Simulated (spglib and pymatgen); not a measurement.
Space group C2/c (No. 15); a = 7.9151 Å, b = 12.5018 Å, c = 10.5173 Å, α = γ = 90.00°, β = 111.02°

| atom | site | symmetry | x | y | z |
|---|---|---|---|---|---|
| K | 4e | 2 | 0.0000 | 0.1842 | 0.7500 |
| Ho | 4e | 2 | 0.0000 | 0.1198 | 0.2500 |
| P | 8f | 1 | 0.2787 | 0.0239 | 0.0571 |
| P | 8f | 1 | 0.0444 | 0.3294 | 0.4967 |
| O | 8f | 1 | 0.4004 | 0.1288 | 0.0638 |
| O | 8f | 1 | 0.3539 | 0.4899 | 0.0860 |
| O | 8f | 1 | 0.2154 | 0.0314 | 0.1741 |
| O | 8f | 1 | 0.2879 | 0.1981 | 0.3847 |
| O | 8f | 1 | 0.0712 | 0.4293 | 0.4100 |
| O | 8f | 1 | 0.0521 | 0.2433 | 0.1024 |

Question: List the spots of the zero-order Laue zone for the beam along [210].

Answer: one of each Friedel pair, out to 0.66 1/Å (kinematic intensities, thin crystal, no double diffraction; above 0.5 % of the strongest):

```
hkl      g (1/Å)  d (Å)  I (%)
-------  -------  -----  -----
002        0.204  4.909     10
004        0.407  2.454     19
2 -4 -1    0.408  2.453    6.4
2 -4 0     0.419  2.386    100
2 -4 -2    0.421  2.373    6.5
2 -4 -3    0.458  2.184    2.5
2 -4 -4    0.512  1.952     28
2 -4 3     0.573  1.745     19
2 -4 -5    0.580  1.725    4.8
006        0.611  1.636     57
2 -4 4     0.649  1.542     15
2 -4 -6    0.656  1.524    6.0
```

Structure: Materials Project mp-554505, relaxed with DFT. (spglib and pymatgen; tolerance 0.01 Å.)
